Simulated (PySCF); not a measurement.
Gas-phase reaction: 4 CH3F + C4H8 (isobutene) = 4 C2H5F

Method: PySCF energies plus ideal-gas RRHO corrections (1 bar). † marks an energy on the PBE0/def2-TZVP geometry and frequencies; other levels use their own. 6-31G* has spherical d functions here. All species are closed-shell singlets. B3LYP is the form with VWN-RPA correlation.

```
level               ΔH°(298 K), kJ
------------------  --------------
B3LYP/6-31G*                  -153
HF/6-31G*                     -146
PBE/def2-TZVP†                -140
PBE0/def2-TZVP                   …
r2SCAN/def2-TZVP†                …
ωB97M-V/def2-TZVP†            -143
ωB97X-V/def2-TZVP†               …
```

Question: Some entries are withheld; supply them.

Answer: 
- PBE0/def2-TZVP, ΔH°(298 K), kJ: -150
- r2SCAN/def2-TZVP†, ΔH°(298 K), kJ: -147
- ωB97X-V/def2-TZVP†, ΔH°(298 K), kJ: -151
